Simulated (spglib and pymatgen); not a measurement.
Simulated powder pattern, Cu Kα, λ = 1.54184 Å (kinematic, ideal powder, no thermal factors, no anomalous dispersion; the 14 strongest lines at most, above 1 %, up to 2θ = 90°):

```
2θ (°)  I/Imax (%)
------  ----------
27.72           48
39.60          100
49.02           15
57.25           17
64.77           20
71.85           35
85.30           11
```

Problem. Which structure gives this pattern?
A) ScIr3, Pm-3m (No. 221), a = b = c = 3.9277 Å, α = β = γ = 90.00°
B) ScIr, Pm-3m (No. 221), a = b = c = 3.2184 Å, α = β = γ = 90.00°
C) ScF3, R-3c, hexagonal axes (No. 167), a = b = 5.7028 Å, c = 13.9601 Å, α = β = 90.00°, γ = 120.00°
D) ScBr3, P6₃/mmc (No. 194), a = b = 9.9187 Å, c = 3.5243 Å, α = β = 90.00°, γ = 120.00°

Solution. B, ScIr, Pm-3m (No. 221), a = b = c = 3.2184 Å, α = β = γ = 90.00°

Other candidates: ScBr3, DFT-relaxed, Materials Project mp-1186984; ScIr3, DFT-relaxed, Materials Project mp-12593; ScF3, DFT-relaxed, Materials Project mp-1078300.

The structure is the DFT-relaxed one (GGA, GGA+U or r2SCAN) of Materials Project entry mp-1129. Worked out with spglib and pymatgen to 0.01 Å.
